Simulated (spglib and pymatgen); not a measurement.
```cif
data_Ca6O72S18Sn6
_chemical_formula_sum 'Ca6 Sn6 S18 O72'
_space_group_name_H-M_alt 'R3c :H'
_space_group_IT_number 161
_space_group_name_Hall 'R 3 -2"c'
_cell_length_a 9.07619
_cell_length_b 9.07619
_cell_length_c 22.71246
_cell_angle_alpha 90.000
_cell_angle_beta 90.000
_cell_angle_gamma 120.000
loop_
_atom_site_label
_atom_site_type_symbol
_atom_site_symmetry_multiplicity
_atom_site_Wyckoff_symbol
_atom_site_fract_x
_atom_site_fract_y
_atom_site_fract_z
_atom_site_occupancy
Ca1 Ca 6 a 0.00000 0.00000 0.13716 1
Sn1 Sn 6 a 0.00000 0.00000 0.34925 1
S1 S 18 b 0.39158 0.02897 0.08239 1
O1 O 18 b 0.19830 0.19521 0.19821 1
O2 O 18 b 0.22851 0.16592 0.30482 1
O3 O 18 b 0.22087 0.00043 0.09199 1
O4 O 18 b 0.05221 0.19280 0.41044 1
```

**Question.** Compute the powder pattern for Co Kα radiation (λ = 1.79026 Å).

**Answer.** Simulated powder pattern, Co Kα, λ = 1.79026 Å (kinematic, ideal powder, no thermal factors, no anomalous dispersion; the 30 strongest lines at most, above 1 %, up to 2θ = 90°):

| 2θ (°) | d (Å) | I/Imax (%) | hkl |
|---|---|---|---|
| 15.92 | 6.463 | 100 | (0 1 -1 2) |
| 22.43 | 4.603 | 61 | (1 0 -1 4) |
| 22.75 | 4.538 | 31 | (1 1 -2 0) |
| 26.59 | 3.892 | 84 | (1 1 -2 3) |
| 32.16 | 3.232 | 53 | (0 2 -2 4) |
| 35.38 | 2.946 | 9.2 | (2 1 -3 1) |
| 35.87 | 2.907 | 51 | (1 1 -2 6) |
| 36.29 | 2.874 | 18 | (1 2 -3 2) |
| 39.17 | 2.670 | 5.5 | (0 1 -1 8) |
| 39.76 | 2.632 | 18 | (2 1 -3 4) |
| 39.95 | 2.620 | 23 | (3 0 -3 0) |
| 49.10 | 2.154 | 4.9 | (0 3 -3 6)+(3 0 -3 6) |
| 49.43 | 2.141 | 4.7 | (3 1 -4 2) |
| 51.71 | 2.053 | 12 | (1 2 -3 8) |
| 52.19 | 2.035 | 14 | (1 3 -4 4) |
| 54.15 | 1.966 | 6.9 | (0 2 -2 10) |
| 54.77 | 1.946 | 16 | (2 2 -4 6) |
| 55.07 | 1.936 | 4.9 | (0 4 -4 2) |
| 59.48 | 1.804 | 18 | (2 1 -3 10) |
| 62.36 | 1.729 | 5.7 | (3 1 -4 8) |
| 62.78 | 1.719 | 13 | (3 2 -5 4) |
| 62.92 | 1.715 | 15 | (4 1 -5 0) |
| 67.28 | 1.616 | 4.9 | (0 4 -4 8) |
| 69.38 | 1.573 | 9.2 | (1 3 -4 10) |
| 69.91 | 1.562 | 8.9 | (1 4 -5 6)+(4 1 -5 6) |
| 72.43 | 1.515 | 5.0 | (0 5 -5 4) |
| 73.30 | 1.500 | 4.8 | (2 0 -2 14) |
| 74.85 | 1.473 | 5.0 | (4 2 -6 2) |
| 77.90 | 1.424 | 4.9 | (1 2 -3 14) |
| 81.59 | 1.370 | 6.3 | (5 1 -6 4) |

The structure is the DFT-relaxed one (GGA, GGA+U or r2SCAN) of Materials Project entry mp-2713880. (spglib and pymatgen; tolerance 0.01 Å.)
